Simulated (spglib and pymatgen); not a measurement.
**KBaAsO₄ in Pnma**

Space group Pnma (No. 62); a = 7.924 Å, b = 5.994 Å, c = 10.485 Å, α = β = γ = 90.00°

| atom | site | symmetry | x | y | z |
|---|---|---|---|---|---|
| K | 4c | .m. | 0.1660 | 0.7500 | 0.4193 |
| Ba | 4c | .m. | 0.0046 | 0.2500 | 0.1984 |
| As | 4c | .m. | 0.2293 | 0.7500 | 0.0818 |
| O | 4c | .m. | 0.1915 | 0.2500 | 0.4277 |
| O | 8d | 1 | 0.2031 | 0.0131 | 0.6597 |
| O | 4c | .m. | 0.0117 | 0.7500 | 0.0762 |

Question: Do the factor-group analysis of the Γ-point phonons.

Answer: Point group mmm, 28 atoms in the primitive cell, 84 modes. Γ = 13Ag + 8B1g + 13B2g + 8B3g + 8Au + 13B1u + 8B2u + 13B3u. Acoustic: B1u + B2u + B3u. IR active: 12B1u + 7B2u + 12B3u. Raman active: 13Ag + 8B1g + 13B2g + 8B3g. Silent: 8Au. (Labels as in phonopy's character tables, standard setting.)

Coordinates from mp-1192590 of the Materials Project (computed, not measured). By spglib and pymatgen, symprec 0.01 Å.
